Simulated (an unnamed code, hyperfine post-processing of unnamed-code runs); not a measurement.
# 7Li NMR of paramagnetic Li2MgCu2Si4O12, part 2 of 2

How far does Cu shift the 7Li, 29Si and 25Mg resonances of Li2MgCu2Si4O12 at 298 K?

DFT, PBEsol+U, plane-wave PAW, default files, collinear spin, scalar-relativistic.

So far, absolute magnetization (μB): step 2 (all moments parallel) 2.13.

## Step 3: Reversing single moments

Above the ordering point the moments are not free: their couplings set the Weiss constant, which scales every shift. Reversing one ion measures these couplings, and shows at once how much of each shift that ion sends.

Contents of input.yaml:

```yaml
crystal:
  lattice:
    - [5.261076, 0.0, 0.0]
    - [0.712944, 5.724078, 0.0]
    - [1.301439, 0.562409, 7.414892]
  atoms:
    - { symbol: Cu, position: [0.5069287327, 0.162643082, 0.8158022709], spin: -0.7 }
    - { symbol: Cu, position: [0.4930712673, 0.837356918, 0.1841977291], spin: 0.7 }
    - { symbol: Si, position: [0.7027441171, 0.219392283, 0.372530339] }
    - { symbol: Si, position: [0.2259182967, 0.4071322814, 0.1863766019] }
    - { symbol: Si, position: [0.7740817033, 0.5928677186, 0.8136233981] }
    - { symbol: Si, position: [0.2972558829, 0.780607717, 0.627469661] }
    - { symbol: Mg, position: [0.0, 0.0, 0.0] }
    - { symbol: O, position: [0.2708970687, 0.1999650763, 0.0498568669] }
    - { symbol: O, position: [0.7190793204, 0.1357515664, 0.5798503529] }
    - { symbol: O, position: [0.4246476435, 0.3618222192, 0.3374043407] }
    - { symbol: O, position: [0.7692585856, 0.3224277413, 0.8955679034] }
    - { symbol: O, position: [0.9325366157, 0.4023540073, 0.3138758344] }
    - { symbol: O, position: [0.0674633843, 0.5976459927, 0.6861241656] }
    - { symbol: O, position: [0.2307414144, 0.6775722587, 0.1044320966] }
    - { symbol: O, position: [0.5753523565, 0.6381777808, 0.6625956593] }
    - { symbol: O, position: [0.2809206796, 0.8642484336, 0.4201496471] }
    - { symbol: O, position: [0.7291029313, 0.8000349237, 0.9501431331] }
    - { symbol: O, position: [0.774223364, -0.0027174028, 0.2467036253] }
    - { symbol: O, position: [0.225776636, 1.0027174028, 0.7532963747] }
    - { symbol: Li, position: [0.0453546661, 0.2457562822, 0.6122544689] }
    - { symbol: Li, position: [0.9546453339, 0.7542437178, 0.3877455311] }
magnetization:
  spin_polarized: true
kpoints:
  mp_grid: { grid: [5, 4, 3] }
scf:
  lower_state_search: "off"
  occupations: { method: fermi_dirac, width: 0.02 }
hamiltonian:
  xc: pbesol
  hubbard: [{ species: Cu, l: d, u_eff: 6 }]
output:
  efg:
    contact_densities: true
    quadrupole_moments_barn: { Cu: -0.22, Mg: 0.1994, O: -0.02558, Li: -0.0401 }
  forces: false
```

Command:

```sh
dft run input.yaml --threads 4 --pin off --max-ram 16384MiB --backend cpu --events-out ev --progress --plain --runs-dir out
```

Log:

```text
[a pick of lines, long numbers rounded; other set-up, energy and force rows are left out]
[...]
atom   1  Cu V_zz =   -13.501251   η = 0.0745   by run symmetry: allowed   C_q = +71.8209 MHz
[...]
atom   2  Cu V_zz =   -13.501362   η = 0.0745   by run symmetry: allowed   C_q = +71.8215 MHz
[...]
atom   3  Si V_zz =    -2.790373   η = 0.6916   by run symmetry: allowed
[...]
atom   4  Si V_zz =    -3.490092   η = 0.5316   by run symmetry: allowed
[...]
atom   5  Si V_zz =    -3.490095   η = 0.5316   by run symmetry: allowed
[...]
atom   6  Si V_zz =    -2.790375   η = 0.6916   by run symmetry: allowed
[...]
atom   7  Mg V_zz =    +2.062687   η = 0.4324   by run symmetry: allowed   C_q = +9.9452 MHz
[...]
atom   8  O  V_zz =    +6.088221   η = 0.5790   by run symmetry: allowed   C_q = -3.7657 MHz
[...]
atom   9  O  V_zz =    +7.069691   η = 0.5851   by run symmetry: allowed   C_q = -4.3728 MHz
[...]
atom  11  O  V_zz =    -5.946245   η = 0.9118   by run symmetry: allowed   C_q = +3.6779 MHz
[...]
atom  12  O  V_zz =    +8.047882   η = 0.4359   by run symmetry: allowed   C_q = -4.9778 MHz
[...]
atom  13  O  V_zz =    +8.047883   η = 0.4359   by run symmetry: allowed   C_q = -4.9778 MHz
[...]
atom  14  O  V_zz =    -5.946224   η = 0.9118   by run symmetry: allowed   C_q = +3.6779 MHz
[...]
atom  15  O  V_zz =    +8.832639   η = 0.2754   by run symmetry: allowed   C_q = -5.4632 MHz
[...]
atom  16  O  V_zz =    +7.069677   η = 0.5851   by run symmetry: allowed   C_q = -4.3727 MHz
[...]
atom  17  O  V_zz =    +6.088216   η = 0.5790   by run symmetry: allowed   C_q = -3.7657 MHz
[...]
atom  18  O  V_zz =    +5.728169   η = 0.6364   by run symmetry: allowed   C_q = -3.5430 MHz
[...]
atom  19  O  V_zz =    +5.728175   η = 0.6364   by run symmetry: allowed   C_q = -3.5430 MHz
[...]
atom  20  Li V_zz =    +0.188602   η = 0.5389   by run symmetry: allowed   C_q = -0.1829 MHz
[...]
atom  21  Li V_zz =    +0.188602   η = 0.5389   by run symmetry: allowed   C_q = -0.1829 MHz
[...]
Occupation matrices written to <dir>
```

The job ended after 67 s (4 threads of Arm Neoverse V2, shared host; peak memory 1.5 GiB; 4.4 min of CPU time).

The parallel state has -24727.8204 eV at zero smearing. Each flip reverses one ion with all its periodic images. It gives an energy and, by half the change of the contact field, the share of that set of ions in each shift at 298 K (ppm; atoms of one site can get unlike shares):

| atom reversed | energy (eV) | change (meV) | Li | Si(1) | Si(2) | Mg | O(1) | O(2) | O(3) |
| --- | --- | --- | --- | --- | --- | --- | --- | --- | --- |
| Cu1 | -24727.8280 | -7.6 | -30 / -4.0 | 152 / 1590 | -80 / 757 | -259 | -102 / 9280 | 108 / 10700 | -221 / -69 |

In mean-field theory Θ = ΔE (S + 1) / (6 S k_B): Θ = -44 K. Couplings between an ion and its own images are missing, but in this cell they lie beyond the nearest magnetic neighbours. Θ = 0 is used for the shifts.

## Step 4: The ladder of functionals

Spin transfer to the ligands hangs on how far the functional delocalises the open shell, so other levels show how much the fields depend on it.

Contact fields (T) with all moments parallel; times on 4 threads of Arm Neoverse V2, shared host.

| level | moment (μB) | time | Li | Si(1) | Si(2) | Mg | O(1) | O(2) |
| --- | --- | --- | --- | --- | --- | --- | --- | --- |
| PBEsol +U Cu 6 eV | 2.00 | 66 s | -0.0149 | 0.775 | 0.300 | -0.230 | 4.07 | 4.82 |
| PBEsol +U Cu 4 eV | 2.00 | 47 s | -0.0158 | 0.790 | 0.292 | -0.247 | 4.2 | 4.98 |
| PBEsol +U Cu 7.5 eV | 2.00 | 50 s | -0.0140 | 0.762 | 0.308 | -0.214 | 3.93 | 4.64 |

## Step 5: Shifts at temperature

The shift is δ = B · g μB (S + 1) / (3 k_B (T − Θ)) with g = 2; at 298 K and Θ = 0 K one tesla gives 2254 ppm. The anisotropy is a sum over point dipoles on the Cu ions, scaled alike; on atoms bound to Cu, spin in their own p shell adds an anisotropy that this leaves out.

| site | nucleus | δ_iso (ppm) | with the calculated Θ | reduced anisotropy (ppm) | asymmetry |
| --- | --- | --- | --- | --- | --- |
| Li | 7Li | -34 | -29 | 138 | 0.97 |
| Si(1) | 29Si | 1750 | 1520 | 101 | 0.88 |
| Si(2) | 29Si | 677 | 589 | 151 | 0.50 |
| Mg | 25Mg | -519 | -452 | 314 | 0.55 |
| O(1) | 17O | 9170 | 7990 | 354 | 0.94 |
| O(2) | 17O | 10900 | 9460 | 585 | 0.08 |
| O(3) | 17O | -291 | -253 | -170 | 0.94 |
| O(4) | 17O | 6890 | 6000 | 535 | 0.15 |
| O(5) | 17O | 814 | 709 | 57 | 0.70 |
| O(6) | 17O | 7820 | 6810 | 521 | 0.07 |

The reduced anisotropy is δ_zz − δ_iso, with zz the principal value farthest from δ_iso. The Weiss constant adds its own doubt: exchange couplings from semilocal functionals with a U can miss even their sign, and a Θ lower by 100 K would lower every shift by 25 %.

## Step 6: What came out

```
spin of Cu                                   : 0.50
Weiss constant, mean field (rough, not used) : -44 K
7Li contact shift at 298 K, Θ = 0 K          : -34 ppm
29Si contact shift at 298 K, Θ = 0 K         : 1750, 677 ppm
25Mg contact shift at 298 K, Θ = 0 K         : -519 ppm
17O contact shift at 298 K, Θ = 0 K          : 9170, 10900, -291, 6890, 814, 7820 ppm
```

At 298 K the Cu moments shift 7Li on Li by -34 ppm, 29Si on Si(1) by 1750 ppm, 29Si on Si(2) by 677 ppm, 25Mg on Mg by -519 ppm, 17O on O(1) by 9170 ppm and 17O on O(2) by 10900 ppm, scaled with a pure Curie law. No measured Weiss constant is at hand, and the one from single flips is too rough to scale with, so the shifts are given for a pure Curie law; each 30 K of Θ would move them by about 10 %. The calculated Θ of -44 K would multiply them by 0.87. Over the levels shown that keep the moment, the field at Li runs from -0.0158 T (PBEsol +U Cu 4 eV) to -0.0140 T (PBEsol +U Cu 7.5 eV). 1 further run of this session (trial settings, or flips that did not finish) is not shown. The shift of Li and Mg is negative: the spin density at the nucleus is opposite to the Cu moments, the mark of spin polarisation outweighing delocalisation. All this holds only well above the ordering temperature and the strongest exchange, neither of which is computed. The orbital (chemical) shift and the pseudocontact shift from g anisotropy are not included. g = 2 is used; Cu²⁺ has g near 2.2, which would raise the shifts by about a tenth. For anions bound to the magnetic ion the point-dipole anisotropy lacks the spin in their own p orbitals, and their lines are broad and relax fast. On O(4) and O(5) total and valence fields differ by over a quarter of the total (by up to 0.43 times the total); that core part hangs on the functional and on the program's treatment of the cores, and where it exceeds the total neither size nor sign of the shift is settled. The dipole sum is for a spherical crystallite; bulk susceptibility, which broadens real lines, and quadrupolar couplings are left out.

[Logs are printed without paths, hosts, clocks, repeated set-up lines and the standing remarks that a program may print on its own settings, such as how far it seeks lower states.]

[Hosts, paths, dates, database ids (printed as entryN), source tags and the programs' standing remarks are cut or masked in the printed files.]
